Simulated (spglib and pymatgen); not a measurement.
```cif
data_Br24Cs8Li4Sb4
_chemical_formula_sum 'Cs8 Li4 Sb4 Br24'
_space_group_name_H-M_alt 'Fm-3m'
_space_group_IT_number 225
_space_group_name_Hall '-F 4 2 3'
_cell_length_a 11.25878
_cell_length_b 11.25878
_cell_length_c 11.25878
_cell_angle_alpha 90.000
_cell_angle_beta 90.000
_cell_angle_gamma 90.000
loop_
_atom_site_label
_atom_site_type_symbol
_atom_site_symmetry_multiplicity
_atom_site_Wyckoff_symbol
_atom_site_fract_x
_atom_site_fract_y
_atom_site_fract_z
_atom_site_occupancy
Cs1 Cs 8 c 0.25000 0.25000 0.25000 1
Li1 Li 4 b 0.50000 0.50000 0.50000 1
Sb1 Sb 4 a 0.00000 0.00000 0.00000 1
Br1 Br 24 e 0.00000 0.00000 0.25114 1
```

### Question
Decompose the zone-centre vibrations into irreducible representations and say which are IR or Raman active.

### Answer
Point group m-3m, 10 atoms in the primitive cell, 30 modes. Γ = A1g + Eg + T1g + 2T2g + 5T1u + T2u. Acoustic: T1u. IR active: 4T1u. Raman active: A1g + Eg + 2T2g. Silent: T1g + T2u. (Labels as in phonopy's character tables, standard setting.)

Structure: Materials Project mp-1111835, relaxed with DFT. Analysis: spglib and pymatgen, 0.01 Å.
